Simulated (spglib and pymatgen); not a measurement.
FeSbSe in P2₁/c

Space group P2₁/c (No. 14); a = 6.2011 Å, b = 6.0930 Å, c = 6.2094 Å, α = 90.00°, β = 113.35°, γ = 90.00°

```
atom  site  symmetry       x       y       z
----  ----  --------  ------  ------  ------
Fe      4e         1  0.7096  0.4914  0.2022
Sb      4e         1  0.1432  0.3621  0.3750
Se      4e         1  0.6462  0.1383  0.3281
```

Q: What layers does a cut along (001) meet, and what is the surface unit cell?

A: Surface mesh 6.093 Å × 6.201 Å, angle 90.0°, area 37.78 Å². The stacking repeats (up to a lateral shift) every 5.701 Å. Layers (atoms within 0.1 Å grouped), per mesh:

```
layer  height (Å)  atoms  gap to next (Å)
-----  ----------  -----  ---------------
1            0.00     Sb             0.27
2            0.27     Se             0.17
3            0.44     Fe             0.55
4            0.99     Fe             0.17
5            1.16     Se             0.27
6            1.42     Sb             1.43
7            2.85     Sb             0.27
8            3.12     Se             0.17
9            3.29     Fe             0.55
10           3.84     Fe             0.17
11           4.01     Se             0.27
12           4.28     Sb             1.43
```

Coordinates from mp-1103256 of the Materials Project (computed, not measured). By spglib and pymatgen, symprec 0.01 Å.
